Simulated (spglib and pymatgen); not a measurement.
Simulated powder pattern, Co Kα, λ = 1.79026 Å (kinematic, ideal powder, no thermal factors, no anomalous dispersion; the 14 strongest lines at most, above 1 %, up to 2θ = 90°):

```json
[
 {"2θ (°)": "21.39", "I/Imax (%)": "64"},
 {"2θ (°)": "21.67", "I/Imax (%)": "36"},
 {"2θ (°)": "21.80", "I/Imax (%)": "25"},
 {"2θ (°)": "35.09", "I/Imax (%)": "47"},
 {"2θ (°)": "35.52", "I/Imax (%)": "100"},
 {"2θ (°)": "35.69", "I/Imax (%)": "99"},
 {"2θ (°)": "35.95", "I/Imax (%)": "48"},
 {"2θ (°)": "42.29", "I/Imax (%)": "17"},
 {"2θ (°)": "51.11", "I/Imax (%)": "50"},
 {"2θ (°)": "51.36", "I/Imax (%)": "28"},
 {"2θ (°)": "63.34", "I/Imax (%)": "17"},
 {"2θ (°)": "63.72", "I/Imax (%)": "20"},
 {"2θ (°)": "64.24", "I/Imax (%)": "21"},
 {"2θ (°)": "64.56", "I/Imax (%)": "23"}
]
```

Pick the candidate that matches the pattern.
A. Sr2LuIrO6, P2₁/c (No. 14), a = 5.7786 Å, b = 5.7946 Å, c = 10.0067 Å, α = γ = 90.00°, β = 125.07°
B. Sr2CaIrO6, P2₁/c (No. 14), a = 5.8012 Å, b = 5.9388 Å, c = 10.0667 Å, α = γ = 90.00°, β = 124.84°
C. Sr2TbIrO6, P2₁/c (No. 14), a = 5.8331 Å, b = 5.8909 Å, c = 10.0928 Å, α = γ = 90.00°, β = 124.87°
D. Sr2CaTeO6, P2₁/c (No. 14), a = 5.8481 Å, b = 5.9369 Å, c = 10.1429 Å, α = γ = 90.00°, β = 125.00°

B, Sr2CaIrO6, P2₁/c (No. 14), a = 5.8012 Å, b = 5.9388 Å, c = 10.0667 Å, α = γ = 90.00°, β = 124.84°

Other candidates: Sr2CaTeO6, DFT-relaxed, Materials Project mp-11982; Sr2TbIrO6, DFT-relaxed, Materials Project mp-6362; Sr2LuIrO6, DFT-relaxed, Materials Project mp-22726.

Structure: Materials Project mp-15002, relaxed with DFT. By spglib and pymatgen, symprec 0.01 Å.
